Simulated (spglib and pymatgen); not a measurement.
Space group P4/nmm, origin choice 1 (No. 129); a = 4.4379 Å, b = 4.4379 Å, c = 9.8969 Å, α = 90.00°, β = 90.00°, γ = 90.00°

```tsv
atom	site	symmetry	x	y	z
Sm	2c	4mm	0.0000	0.5000	0.2371
Ni	2a	-4m2	0.0000	0.0000	0.0000
Ni	2c	4mm	0.5000	0.0000	0.3766
Sb	2b	-4m2	0.5000	0.5000	0.5000
Sb	2c	4mm	0.5000	0.0000	0.1256
```

Question: Which reflections appear in the electron diffraction pattern down [111]?

Answer: one of each Friedel pair, out to 0.96 1/Å (kinematic intensities, thin crystal, no double diffraction; above 0.5 % of the strongest):

```json
[
 {"hkl": "1 -1 0", "g (1/Å)": "0.319", "d (Å)": "3.138", "I (%)": "22"},
 {"hkl": "1 1 -2", "g (1/Å)": "0.377", "d (Å)": "2.650", "I (%)": "100"},
 {"hkl": "2 0 -2", "g (1/Å)": "0.494", "d (Å)": "2.025", "I (%)": "2.0"},
 {"hkl": "0 2 -2", "g (1/Å)": "0.494", "d (Å)": "2.025", "I (%)": "2.0"},
 {"hkl": "2 1 -3", "g (1/Å)": "0.588", "d (Å)": "1.701", "I (%)": "31"},
 {"hkl": "1 2 -3", "g (1/Å)": "0.588", "d (Å)": "1.701", "I (%)": "31"},
 {"hkl": "2 -2 0", "g (1/Å)": "0.637", "d (Å)": "1.569", "I (%)": "100"},
 {"hkl": "3 -1 -2", "g (1/Å)": "0.741", "d (Å)": "1.350", "I (%)": "29"},
 {"hkl": "1 -3 2", "g (1/Å)": "0.741", "d (Å)": "1.350", "I (%)": "29"},
 {"hkl": "3 0 -3", "g (1/Å)": "0.741", "d (Å)": "1.350", "I (%)": "20"},
 {"hkl": "0 3 -3", "g (1/Å)": "0.741", "d (Å)": "1.350", "I (%)": "20"},
 {"hkl": "2 2 -4", "g (1/Å)": "0.755", "d (Å)": "1.325", "I (%)": "4.4"},
 {"hkl": "3 1 -4", "g (1/Å)": "0.819", "d (Å)": "1.221", "I (%)": "14"},
 {"hkl": "1 3 -4", "g (1/Å)": "0.819", "d (Å)": "1.221", "I (%)": "14"},
 {"hkl": "3 -3 0", "g (1/Å)": "0.956", "d (Å)": "1.046", "I (%)": "2.8"}
]
```

Structure: Materials Project mp-1080567, relaxed with DFT. Worked out with spglib and pymatgen to 0.01 Å.
